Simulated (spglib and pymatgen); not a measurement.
```cif
data_Cu4K2Se4
_chemical_formula_sum 'K2 Cu4 Se4'
_space_group_name_H-M_alt 'I4/mmm'
_space_group_IT_number 139
_space_group_name_Hall '-I 4 2'
_cell_length_a 3.93420
_cell_length_b 3.93420
_cell_length_c 13.82823
_cell_angle_alpha 90.000
_cell_angle_beta 90.000
_cell_angle_gamma 90.000
loop_
_atom_site_label
_atom_site_type_symbol
_atom_site_symmetry_multiplicity
_atom_site_Wyckoff_symbol
_atom_site_fract_x
_atom_site_fract_y
_atom_site_fract_z
_atom_site_occupancy
K1 K 2 b 0.00000 0.00000 0.50000 1
Cu1 Cu 4 d 0.00000 0.50000 0.25000 1
Se1 Se 4 e 0.00000 0.00000 0.14410 1
```

### Question
Compute the powder pattern for neutron radiation (λ = 1.5401 Å).

### Answer
Simulated powder pattern, neutron, λ = 1.5401 Å (kinematic, ideal powder, no thermal factors, coherent scattering alone; the 30 strongest lines at most, above 1 %, up to 2θ = 90°):

| 2θ (°) | d (Å) | I/Imax (%) | hkl |
|---|---|---|---|
| 12.79 | 6.914 | 86 | (002) |
| 23.48 | 3.784 | 17 | (101) |
| 29.82 | 2.992 | 91 | (103) |
| 34.72 | 2.581 | 49 | (112) |
| 39.80 | 2.263 | 7.0 | (105) |
| 41.62 | 2.167 | 100 | (114) |
| 46.09 | 1.967 | 77 | (200) |
| 48.03 | 1.892 | 28 | (202) |
| 51.43 | 1.775 | 91 | (116) |
| 51.72 | 1.765 | 15 | (107) |
| 52.36 | 1.745 | 7.7 | (211) |
| 52.91 | 1.729 | 20 | (008) |
| 53.54 | 1.710 | 2.4 | (204) |
| 55.87 | 1.644 | 60 | (213) |
| 62.49 | 1.484 | 6.7 | (215) |
| 65.10 | 1.431 | 5.0 | (109) |
| 67.23 | 1.391 | 42 | (220) |
| 67.68 | 1.383 | 12 | (0 0 10) |
| 68.76 | 1.364 | 16 | (222) |
| 71.76 | 1.314 | 19 | (217) |
| 72.75 | 1.298 | 50 | (208) |
| 75.25 | 1.261 | 20 | (303) |
| 77.94 | 1.224 | 27 | (312) |
| 80.04 | 1.197 | 17 | (1 0 11) |
| 82.27 | 1.171 | 72 | (314) |
| 83.42 | 1.157 | 7.3 | (219) |
| 83.86 | 1.152 | 3.8 | (0 0 12) |
| 85.80 | 1.131 | 37 | (2 0 10) |
| 89.40 | 1.095 | 88 | (316) |
| 89.63 | 1.093 | 7.5 | (307) |

Structure: Materials Project mp-567657, relaxed with DFT. Worked out with spglib and pymatgen to 0.01 Å.
